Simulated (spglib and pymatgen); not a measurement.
## LiCuF₄: a form to analyse

An unreduced description of a crystal follows.

```yaml
crystal:
  lattice:
    - [-2.53771, 3.09220, -8.66291]
    - [3.44882, -0.61455, -6.32777]
    - [1.38258, -4.25842, 3.48690]
  atoms:
    - { symbol: Cu, position: [0.60869, 0.15572, 0.46580] }
    - { symbol: Cu, position: [0.10869, 0.65572, 0.46580] }
    - { symbol: F, position: [0.15799, 0.46023, 0.21047] }
    - { symbol: F, position: [0.60234, 0.83428, 0.82611] }
    - { symbol: F, position: [0.95037, 0.96023, 0.11211] }
    - { symbol: F, position: [0.75792, 0.33428, 0.74837] }
    - { symbol: F, position: [0.45946, 0.97716, 0.18323] }
    - { symbol: F, position: [0.26701, 0.35121, 0.81949] }
    - { symbol: F, position: [0.05939, 0.85121, 0.72113] }
    - { symbol: F, position: [0.61504, 0.47716, 0.10549] }
    - { symbol: Li, position: [0.60869, 0.65572, 0.46580] }
    - { symbol: Li, position: [0.10869, 0.15572, 0.46580] }
```

Question: Find the space group, the conventional cell and the occupied Wyckoff positions.

Answer: Monoclinic, point group 2/m, Pearson symbol mP12; the primitive cell holds 12 atoms. Sites, in one of the equivalent choices of origin:

Space group P2₁/c (No. 14); a = 5.430 Å, b = 4.778 Å, c = 5.675 Å, α = γ = 90.00°, β = 118.45°

```csv
atom,site,symmetry,x,y,z
Li,2d,-1,0.5000,0.0000,0.5000
Cu,2a,-1,0.0000,0.0000,0.0000
F,4e,1,0.1462,0.1955,0.3046
F,4e,1,0.3278,0.8214,0.1333
```

Structure: Materials Project mp-753257, relaxed with DFT. By spglib and pymatgen, symprec 0.01 Å.
